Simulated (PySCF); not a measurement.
Gas-phase reaction: 3 BH2Cl = BCl3 + B2H6

Computed with PySCF and rigid-rotor harmonic-oscillator thermochemistry at 1 bar. † marks an energy on the PBE0/def2-TZVP geometry and frequencies; other levels use their own. All species are closed-shell singlets. BH2Cl: computed as isolated molecules; such fragments, hydroxides, amides, oligomers or adducts are transient or little studied in the gas.

| level | ΔH°(298 K), kJ |
|---|---|
| PBE/def2-SVP | -165 |
| PBE/def2-TZVP† | … |
| PBE0/def2-TZVP | -147 |
| LDA/def2-TZVP† | -218 |
| ωB97M-V/def2-TZVP† | … |

Q: Some entries are withheld; supply them.

A: 
- PBE/def2-TZVP†, ΔH°(298 K), kJ: -153
- ωB97M-V/def2-TZVP†, ΔH°(298 K), kJ: -132
